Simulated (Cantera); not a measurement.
Predominance diagram of Li at 1227 °C against the partial pressures of O2 and F2 (log10, bar). Standard-state values (1 bar) from the NASA 1993 polynomials, evaluated with Cantera. Candidates: Li(l), LiF(l), Li2O(s). Only these pure phases compete in this equilibrium. Not in the tables: the peroxide.

Question: Which phase is stable at these pairs, and which metal-bearing vapour leads over it? (-3.2, -12); (-0.7, -26); (-4.1, -14); (-8.3, -24); (-14.2, -14); (-13.3, -10); (-10.8, -2)

Answer: 
```tsv
log p(O2)	log p(F2)	phase	chief vapour	log p (bar)
-3.2	-12	LiF(l)	LiF	-2.0
-0.7	-26	Li2O(s)	LiF	-5.0
-4.1	-14	LiF(l)	LiF	-2.0
-8.3	-24	Li2O(s)	LiF	-2.1
-14.2	-14	LiF(l)	LiF	-2.0
-13.3	-10	LiF(l)	LiF	-2.0
-10.8	-2	LiF(l)	LiF	-2.0
```
